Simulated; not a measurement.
# How many bands does the GW gap of TeMoO (2H monolayer (Janus)) need?

Wanted: a G0W0 gap for TeMoO (2H monolayer (Janus)) that is converged in bands and cutoff, or an estimate of the limit.

Method: G0W0 on PBEsol, plane waves, PAW; PAW set soft_1.

## (1) Set-up

The cell holds 3 atoms: 1 Mo, 1 O and 1 Te. Its edges and angles: a = 3.151 Å, b = 3.151 Å, c = 29.200 Å, α = 90.0°, β = 90.0°, γ = 120.0°. Vacuum lies along c.

The structure was relaxed with PBEsol. The runs that relaxed it are not among those shown. Spin-orbit coupling is left out unless a step names it. The Coulomb interaction is cut off across the vacuum.

## (2) 79 empty bands, screening to 27 eV

Now the one-shot GW correction: screening in the RPA, then the self-energy of the levels asked for. This step takes PAW set soft_1 files.

input.yaml reads:

```yaml
crystal:
  lattice:
    - [3.150544193, 0.0, 0.0]
    - [-1.5752720965, 2.7284513069, 0.0]
    - [0.0, 0.0, 29.2]
  atoms:
    - { symbol: Mo, position: [0.3333333333, 0.6666666667, 0.515828561] }
    - { symbol: O, position: [0.6666666667, 0.3333333333, 0.551341808] }
    - { symbol: Te, position: [0.6666666667, 0.3333333333, 0.448658192] }
  periodic: [true, true, false]
kpoints:
  mp_grid: { grid: [6, 6, 1] }
hamiltonian:
  xc: pbesol
  pseudopotentials: { kind: paw, paw: { folder: soft_1 }, xc_functional: pbe }
scf:
  occupations: { method: fixed }
gw:
  n_empty_bands: 79
  ecut_chi: 27.0
  qp_bands: [v2, c2]
  qp_kpoints: band_edges
  screening: { model: contour_deformation }
```

Launch:

```
$ dft run input.yaml --threads 8 --pin off --max-ram 17510MiB --backend cpu --events-out ev --progress --plain --runs-dir out
```

Numbers of over 12 decimals in the logs are rounded to 6 here.

The log of the run:

```text
Engine: dft, aarch64-unknown-linux-gnu
Pseudopotentials: kind: paw
Pseudopotential: Mo, paw, valence charge 14, recommended cutoff 420 eV (normal), soft_1/Mo.paw
Pseudopotential: O, paw, valence charge 6, recommended cutoff 420 eV (normal), soft_1/O.paw
Pseudopotential: Te, paw, valence charge 16, recommended cutoff 420 eV (normal), soft_1/Te.paw
Functional definition: PBEsol
  exchange = pbesol_x
  correlation = pbesol_c
Crystal: 3 atoms, lattice volume = 251.006 Å³
Basis set: ecut = 420 eV, 4837 PW (Γ)
Bands: 22, of which v1, the nominal top of the filled ones, is band 18 counted from 1 (17 counted from 0)
Symmetry: 6 space group operations
Space group: P3m1 (ITA 156), of the structure as read, at distance tolerance 6.3e-5 Å
k-points: 7 of 36 (time reversal used)
Non-local potential: Mo, projectors of the file, l = 0: 3, l = 1: 2, l = 2: 2, l = 3: 1
Non-local potential: O, projectors of the file, l = 0: 2, l = 1: 2, l = 2: 1
Non-local potential: Te, projectors of the file, l = 0: 2, l = 1: 2, l = 2: 2, l = 3: 1
PAW form: soft (Blöchl's): semilocal exchange-correlation on the pseudo side does not see the compensation charge
PAW frozen core: Mo, regenerated for the run's functional, and the local potential with it (the file was generated under x = pbe(κ = 0.804, μ = 0.219515), c = pbe(β = 0.066725))
PAW frozen core: O, regenerated for the run's functional, and the local potential with it (the file was generated under x = pbe(κ = 0.804, μ = 0.219515), c = pbe(β = 0.066725))
PAW frozen core: Te, regenerated for the run's functional, and the local potential with it (the file was generated under x = pbe(κ = 0.804, μ = 0.219515), c = pbe(β = 0.066725))
PAW one-centre angular grid: Mo, 590 points (default); XC on 64 Gauss nodes
PAW one-centre angular grid: O, 110 points (default); XC on 64 Gauss nodes
PAW one-centre angular grid: Te, 590 points (default); XC on 64 Gauss nodes
Initial density: superposition of atomic densities (neutral atoms: chi_scale 0, normalization atom)
Initial wavefunctions: pseudopotential atomic-orbital guess
Functional: x = pbesol(κ = 0.804, μ = 0.123457), c = pbesol(β = 0.046)
SCF iter   1: F=—  HF=-12362.638356 eV  |F-HF|=—  |Δ(HF+E_count)|=         —  Δρ=6.06e-2  dr2=1.27e1  ethr=3.10e-3  ⟨swp⟩=7.7  Hψ=910  notcnv=0  defer=14
preconditioner: auto → Resta (q_TF=auto, 1.974 Å⁻¹)  ε∞=2.3  [insulator: Δε(μ)=1.641 eV  Ē_g=8.313 eV  n_scr=18 (ndim 8)  ℏωp=9.4 eV  f_vac=0.764  ε∞_Penn≈2.3  vacuum switching on, ρ_ref=5.0e-3 e/Å³]
SCF iter   2: F=—  HF=-12361.560484 eV  |F-HF|=—  |Δ(HF+E_count)|=    1.08e0  Δρ=7.17e-2  dr2=2.12e1  ethr=3.10e-3  ⟨swp⟩=5.7  Hψ=545  notcnv=0  defer=14
SCF iter   3: F=—  HF=-12360.000680 eV  |F-HF|=—  |Δ(HF+E_count)|=    1.56e0  Δρ=1.49e-2  dr2=2.47e0  ethr=3.10e-3  ⟨swp⟩=5.0  Hψ=435  notcnv=0  defer=13
SCF iter   4: F=—  HF=-12359.800096 eV  |F-HF|=—  |Δ(HF+E_count)|=   2.01e-1  Δρ=1.14e-2  dr2=4.19e-1  ethr=3.10e-3  ⟨swp⟩=3.1  Hψ=240  notcnv=0  defer=14
SCF iter   5: F=—  HF=-12359.739485 eV  |F-HF|=—  |Δ(HF+E_count)|=   6.06e-2  Δρ=6.62e-3  dr2=1.18e-1  ethr=1.16e-3  ⟨swp⟩=3.0  Hψ=262  notcnv=0  defer=14
SCF iter   6: F=—  HF=-12359.726673 eV  |F-HF|=—  |Δ(HF+E_count)|=   1.28e-2  Δρ=2.57e-3  dr2=1.72e-2  ethr=3.29e-4  ⟨swp⟩=2.6  Hψ=266  notcnv=0  defer=14
SCF iter   7: F=—  HF=-12359.726452 eV  |F-HF|=—  |Δ(HF+E_count)|=   2.22e-4  Δρ=4.99e-4  dr2=4.60e-4  ethr=4.78e-5  ⟨swp⟩=3.3  Hψ=319  notcnv=0  defer=14
SCF iter   8: F=—  HF=-12359.726449 eV  |F-HF|=—  |Δ(HF+E_count)|=   2.60e-6  Δρ=2.06e-4  dr2=2.19e-4  ethr=1.28e-6  ⟨swp⟩=3.3  Hψ=351  notcnv=0  defer=14
SCF iter   9: F=—  HF=-12359.726430 eV  |F-HF|=—  |Δ(HF+E_count)|=   1.89e-5  Δρ=7.54e-5  dr2=5.93e-5  ethr=6.08e-7  ⟨swp⟩=2.0  Hψ=202  notcnv=0  defer=14
SCF iter  10: F=—  HF=-12359.726424 eV  |F-HF|=—  |Δ(HF+E_count)|=   5.58e-6  Δρ=3.31e-5  dr2=5.81e-6  ethr=1.65e-7  ⟨swp⟩=2.6  Hψ=241  notcnv=0  defer=13
SCF iter  11: F=-12359.726424 eV  HF=-12359.726424 eV  |F-HF|=2.79e-8  |Δ(HF+E_count)|=   4.34e-7  Δρ=5.07e-6  dr2=6.54e-8  ethr=2.78e-10  ⟨swp⟩=12.9  Hψ=1242  notcnv=0
SCF 1 converged in 11 iterations: F = -12359.726424 eV  dr2 = 6.54e-8
  greatest PAW one-centre occupation: 0.999 electrons in one spin orbital (limit 2), on the Mo atom at site 0 (counted from 0), in its partial waves of l = 0
NSCF: frozen V_eff on 7 k-points
G₀W₀ screening: q 1/7
[... further progress lines ...]
SCF converged after 11 iterations
Free energy (F): -12359.726424 eV
Harris-Foulkes:  -12359.726424 eV  (|F-HF|=2.79e-8)
Internal energy: -12359.726424 eV  (E = F + TS)
E sigma→0 (E₀):  -12359.726424 eV
Fermi energy:    -4.670941 eV
--- Per-component energies (eV) ---
  E_band       = -1006.651875
  E_kinetic    = 762.872186
  E_local      = -82014.284523  (includes V_loc(G=0)·N_el)
  E_nonlocal   = 271.740510
  E_hartree    = 40492.461569
  E_xc         = -367.589398
  E_vxc        = -411.996062  (∫ρ·V_xc dr)
  E_paw        = -7904.455881  (= ΣΔE_a)
  E_vpaw       = -599.871364  (= ΣTr[D̂ρ^β])
  E_aug_tail   = 0.000905  (compensation charges beyond the density's cutoff)
  E_ewald      = 36398.908809
  E_core_change = 0.619399  (= ΣΔE_core)
  E_smearing   = -0.000000  (= −TS)
  E_closure    = 0.000000  (closes the sum)
  Σ components = -12359.726424   (vs F -12359.726424, Δ=0.00e0)
--- Band table (eV; the first three rows and the last of 7) ---
  k-point 0: bands = [... 14 lower, -9.1585, -6.0699, -6.0699, -4.6709, -2.8090 (-2.8090°), -2.8090 (-2.8090°), -2.1088, -0.9436]
  k-point 1: bands = [... 14 lower, -8.7348, -7.0299, -6.2962, -5.1265, -3.2012, -2.6663 (-2.6663°), -2.5191, -1.5448]
  k-point 2: bands = [... 14 lower, -9.4422, -8.0638, -6.3258, -5.9695, -4.2133, -3.1099, -2.3279, -1.3731]
  k-point 6: bands = [... 14 lower, -9.5400, -9.1127, -7.5352, -6.1675, -4.4204, -3.4251, -2.0817, -1.6223]
  ° read free of the cell's end (the report's vacuum.weakly_bound_levels)
--- G₀W₀: contour deformation, 8 samples at zero and on the imaginary axis and 2 off it, 36 q-points, 79 empty bands' worth ---
  eigenvalues of the whole cell's RPA ε∞ on this k-mesh (on a slab, of 1 + 4πα/V) = 1.1624, 5.0645, 5.0645; static W/v taken at q = 0 is 0.419316
  gw.qp_kpoints: band_edges: 7 of 7 stored k-points solved, in 1 pass; an edge of the gap read off the rows below is read off those points alone
  `?` marks the rows in doubt; gw_qp.tsv's column doubts and the gw_qp event give each row's grounds
    ik  band        ε_KS         Σx   Σc(E_QP)       V_xc       Z   E_QP_lin       E_QP  E_QP is
     0    17     -6.0699   -20.7573     1.5461   -20.0258  0.6984    -5.2764    -5.2553  root
     0    18     -4.6709   -20.6696     1.5091   -19.6122  0.6977    -4.2206    -4.2193  root
     0    19     -2.8090   -16.5908    -3.7401   -21.5466  0.6920    -1.4901    -1.5933  root ?
     0    20     -2.8090   -16.5908    -3.7401   -21.5466  0.6920    -1.4901    -1.5933  root ?
     1    17     -6.2962   -20.1575     1.5479   -19.3875  0.7034    -5.5361    -5.5183  root
     1    18     -5.1265   -21.3323     1.8238   -20.0236  0.6965    -4.6186    -4.6114  root
     1    19     -3.2012   -14.0417    -3.3723   -18.5790  0.7189    -1.9646    -2.0363  root
     1    20     -2.6663   -16.5457    -3.6657   -21.4224  0.6894    -1.3623    -1.4553  root
     2    17     -6.3258   -19.4204     1.6568   -18.4029  0.7136    -5.6999    -5.6864  root
     2    18     -5.9695   -20.4330     2.0403   -18.8849  0.6890    -5.4861    -5.4773  root
     2    19     -4.2133   -14.6145    -3.2271   -18.9693  0.7081    -3.0095    -3.0856  root
     2    20     -3.1099   -15.8253    -3.5317   -20.6179  0.6984    -1.7437    -1.8490  root ?
     3    17     -6.1959   -19.0927     1.8249   -17.7682  0.7237    -5.7041    -5.6956  root
     3    18     -5.8183   -20.8048     2.0934   -19.1224  0.6980    -5.4134    -5.4073  root
     3    19     -4.2983   -14.0408    -3.5242   -18.7057  0.7066    -3.0749    -3.1575  root
     3    20     -3.2355   -16.5407    -3.8557   -21.7546  0.6930    -1.7339    -1.8774  root ?
     4    17     -7.2730   -18.5402     2.0037   -17.0241  0.7172    -6.7919    -6.7853  root
     4    18     -5.6132   -20.6957     1.8415   -19.4469  0.6998    -5.0314    -5.0205  root
     4    19     -4.0281   -14.9805    -3.0919   -19.2488  0.7117    -2.7685    -2.8517  root
     4    20     -3.2100   -14.4983    -3.5966   -19.2931  0.7069    -1.9289    -2.0118  root
     5    17     -7.6847   -20.2561     3.0200   -17.4354  0.7026    -7.4869    -7.4854  root
     5    18     -5.7846   -19.8112     1.6131   -18.8059  0.7054    -5.1863    -5.1768  root
     5    19     -4.2663   -14.8323    -3.3254   -19.2946  0.7018    -3.0395    -3.1295  root
     5    20     -3.3890   -15.7769    -3.6774   -20.7208  0.6959    -2.0130    -2.1224  root ?
     6    17     -7.5352   -21.0433     3.0979   -18.1617  0.6990    -7.3204    -7.3189  root
     6    18     -6.1675   -18.7709     1.3138   -18.1630  0.6966    -5.4805    -5.4615  root
     6    19     -4.4204   -15.4509    -3.4199   -20.1507  0.6932    -3.0798    -3.1405  root
     6    20     -3.4251   -15.1320    -3.3371   -19.6147  0.7059    -2.2053    -2.2795  root
```

Elapsed: 11 s, on 8 threads of Arm Neoverse V1, shared host; peak memory 1.1 GiB.

Numbers from this step:

* bands summed: 97
* plane waves in the screening matrix: 103
* q-points in the mesh: 36
* G0W0 gap on the mesh: 1.062 eV
* k of the valence top: 0, 0, 0
* k of the conduction bottom: 0, -0.5, 0
* starting gap on the mesh: 0.2505 eV
* Z at the valence top: 0.6977
* Z at the conduction bottom: 0.7066
* least direct G0W0 gap on the computed points: 2.047 eV

The gap on the mesh goes from 0.25 eV to 1.06 eV, a correction of +0.81 eV, though a band edge has moved to another state.

## (3) 226 empty bands, screening to 54 eV

Another rung: the empty bands reach about as high as the screening cutoff, so the two stay in balance.

input.yaml: that of step 2 with these lines changed.

```diff
@@ -18,4 +18,4 @@
 gw:
-  n_empty_bands: 79
-  ecut_chi: 27.0
+  n_empty_bands: 226
+  ecut_chi: 54.0
   qp_bands: [v2, c2]
```

The log of the run:

```text
[...]
Crystal: 3 atoms, lattice volume = 251.006 Å³
Basis set: ecut = 420 eV, 4837 PW (Γ)
Bands: 22, of which v1, the nominal top of the filled ones, is band 18 counted from 1 (17 counted from 0)
Symmetry: 6 space group operations
[...]
k-points: 7 of 36 (time reversal used)
[...]
SCF iter   1: F=—  HF=-12362.638356 eV  |F-HF|=—  |Δ(HF+E_count)|=         —  Δρ=6.06e-2  dr2=1.27e1  ethr=3.10e-3  ⟨swp⟩=7.7  Hψ=910  notcnv=0  defer=14
[...]
SCF iter  11: F=-12359.726424 eV  HF=-12359.726424 eV  |F-HF|=2.79e-8  |Δ(HF+E_count)|=   4.34e-7  Δρ=5.07e-6  dr2=6.54e-8  ethr=2.78e-10  ⟨swp⟩=12.9  Hψ=1242  notcnv=0
SCF 1 converged in 11 iterations: F = -12359.726424 eV  dr2 = 6.54e-8
[...]
NSCF: frozen V_eff on 7 k-points
G₀W₀ screening: q 1/7
[... further progress lines ...]
SCF converged after 11 iterations
Free energy (F): -12359.726424 eV
[...]
Internal energy: -12359.726424 eV  (E = F + TS)
E sigma→0 (E₀):  -12359.726424 eV
Fermi energy:    -4.670941 eV
[...]
--- Band table (eV; the first three rows and the last of 7) ---
  k-point 0: bands = [... 14 lower, -9.1585, -6.0699, -6.0699, -4.6709, -2.8090 (-2.8090°), -2.8090 (-2.8090°), -2.1088, -0.9436]
  k-point 1: bands = [... 14 lower, -8.7348, -7.0299, -6.2962, -5.1265, -3.2012, -2.6663 (-2.6663°), -2.5191, -1.5448]
  k-point 2: bands = [... 14 lower, -9.4422, -8.0638, -6.3258, -5.9695, -4.2133, -3.1099, -2.3279, -1.3731]
  k-point 6: bands = [... 14 lower, -9.5400, -9.1127, -7.5352, -6.1675, -4.4204, -3.4251, -2.0817, -1.6223]
  ° read free of the cell's end (the report's vacuum.weakly_bound_levels)
[...]
0    17     -6.0699   -20.7573     1.1197   -20.0258  0.6905    -5.6869    -5.6817  root
     0    18     -4.6709   -20.6696     1.3175   -19.6122  0.6847    -4.4117    -4.4108  root
     0    19     -2.8090   -16.5908    -4.0322   -21.5466  0.6799    -1.8370    -1.8854  root
     0    20     -2.8090   -16.5908    -4.0322   -21.5466  0.6799    -1.8370    -1.8854  root
     1    17     -6.2962   -20.1575     1.1149   -19.3875  0.6955    -5.9551    -5.9513  root
     1    18     -5.1265   -21.3323     1.6035   -20.0236  0.6843    -4.8342    -4.8318  root
     1    19     -3.2012   -14.0417    -3.7080   -18.5790  0.7104    -2.3470    -2.3719  root
     1    20     -2.6663   -16.5457    -3.9731   -21.4224  0.6780    -1.7183    -1.7627  root
[...]
6    17     -7.5352   -21.0433     2.9369   -18.1617  0.6886    -7.4802    -7.4799  root
     6    18     -6.1675   -18.7709     0.9058   -18.1630  0.6894    -5.8734    -5.8695  root
     6    19     -4.4204   -15.4509    -3.8353   -20.1507  0.6812    -3.5216    -3.5559  root
     6    20     -3.4251   -15.1320    -3.6360   -19.6147  0.6963    -2.5479    -2.5784  root
```

Elapsed: 42 s, on 8 threads; peak memory 2.7 GiB; 5.1 min of CPU time.

Numbers from this step:

```
bands summed                                 : 244
plane waves in the screening matrix          : 197
q-points in the mesh                         : 36
G0W0 gap on the mesh                         : 0.8549 eV
k of the valence top                         : 0, 0, 0
k of the conduction bottom                   : 0.3333, 0.3333, 0
starting gap on the mesh                     : 0.2505 eV
Z at the valence top                         : 0.6847
Z at the conduction bottom                   : 0.6812
least direct G0W0 gap on the computed points : 2.055 eV
```

Against the run with 6×6×1 mesh, 79 empty bands, screening to 27 eV, PAW set soft_1 files, the gap moves by −0.21 eV.

## (4) 486 empty bands, screening to 90 eV

input.yaml: that of step 3 with these lines changed.

```diff
@@ -17,5 +17,6 @@
   occupations: { method: fixed }
+  convergence: { dr2_threshold: 1.0e-10 }
 gw:
-  n_empty_bands: 226
-  ecut_chi: 54.0
+  n_empty_bands: 486
+  ecut_chi: 90.0
   qp_bands: [v2, c2]
```

The log of the run:

```text
[...]
Crystal: 3 atoms, lattice volume = 251.006 Å³
Basis set: ecut = 420 eV, 4837 PW (Γ)
Bands: 22, of which v1, the nominal top of the filled ones, is band 18 counted from 1 (17 counted from 0)
Symmetry: 6 space group operations
[...]
k-points: 7 of 36 (time reversal used)
[...]
1    20     -2.6657   -16.5456    -4.1920   -21.4223  0.6733    -1.9556    -1.9810  root
[...]
6    17     -7.5346   -21.0432     2.7364   -18.1617  0.6844    -7.6808    -7.6797  root
     6    18     -6.1669   -18.7708     0.6856   -18.1629  0.6857    -6.0888    -6.0891  root
     6    19     -4.4198   -15.4507    -4.0525   -20.1507  0.6736    -3.7501    -3.7723  root
     6    20     -3.4245   -15.1319    -3.8373   -19.6146  0.6912    -2.7646    -2.7791  root
[key lines of the parts left out:]
SCF converged after 16 iterations
Free energy (F): -12359.726424 eV
Fermi energy:    -4.670347 eV
```

Run time: 3.4 min. Hardware: 8 threads; peak memory 6.7 GiB.

Numbers from this step:

- bands summed: 504
- plane waves in the screening matrix: 519
- G0W0 gap on the mesh: 0.8328 eV
- k of the valence top: 0, 0, 0
- k of the conduction bottom: 0.3333, 0.3333, 0
- starting gap on the mesh: 0.2506 eV
- least direct G0W0 gap on the computed points: 2.076 eV

Against the run with 6×6×1 mesh, 226 empty bands, screening to 54 eV, PAW set soft_1 files, the gap moves by −0.02 eV.

## (5) 894 empty bands, screening to 135 eV

input.yaml: that of step 4 with these lines changed.

```diff
@@ -17,6 +17,5 @@
   occupations: { method: fixed }
-  convergence: { dr2_threshold: 1.0e-10 }
 gw:
-  n_empty_bands: 486
-  ecut_chi: 90.0
+  n_empty_bands: 894
+  ecut_chi: 135.0
   qp_bands: [v2, c2]
```

The log of the run:

```text
[...]
Crystal: 3 atoms, lattice volume = 251.006 Å³
Basis set: ecut = 420 eV, 4837 PW (Γ)
Bands: 22, of which v1, the nominal top of the filled ones, is band 18 counted from 1 (17 counted from 0)
Symmetry: 6 space group operations
[...]
k-points: 7 of 36 (time reversal used)
[...]
1    20     -2.6663   -16.5457    -4.3436   -21.4224  0.6707    -2.1181    -2.1332  root
[...]
6    17     -7.5352   -21.0433     2.5956   -18.1617  0.6820    -7.8249    -7.8211  root
     6    18     -6.1675   -18.7709     0.5566   -18.1630  0.6836    -6.2189    -6.2187  root
     6    19     -4.4204   -15.4509    -4.1769   -20.1507  0.6684    -3.8832    -3.8976  root
     6    20     -3.4251   -15.1320    -3.9738   -19.6147  0.6882    -2.9079    -2.9162  root
[key lines of the parts left out:]
SCF converged after 11 iterations
Free energy (F): -12359.726424 eV
Fermi energy:    -4.670941 eV
```

The job ended after 16 min (8 threads; peak memory 15 GiB).

This step gave:

```yaml
bands_summed: 912
plane_waves_in_the_screening_matrix: 817
g0w0_gap_on_the_mesh: 0.8600 eV
k_of_the_valence_top: 0, 0, 0
k_of_the_conduction_bottom: 0.3333, 0.3333, 0
starting_gap_on_the_mesh: 0.2505 eV
least_direct_g0w0_gap_on_the_computed_points: 2.097 eV
```

Against the run with 6×6×1 mesh, 486 empty bands, screening to 90 eV, PAW set soft_1 files, the gap moves by +0.03 eV.

(Part 1 of 2 ends here.)

[Paths, hosts, dates, memory and timing lines, banners, echoed tables and standing remarks are left out of the program output.]

[Logs are printed without paths, hosts, clocks, repeated set-up lines and the standing remarks that a program may print on its own settings, such as how far it seeks lower states.]

[Runs of the session that timed out or met a known fault of the program may be left out.]

[Cells called generated may have been cut or substituted from an entry of the Crystallography Open Database or the Materials Project.]

[Hosts, paths, dates, database ids (printed as entryN), source tags and the programs' standing remarks are cut or masked in the printed files.]
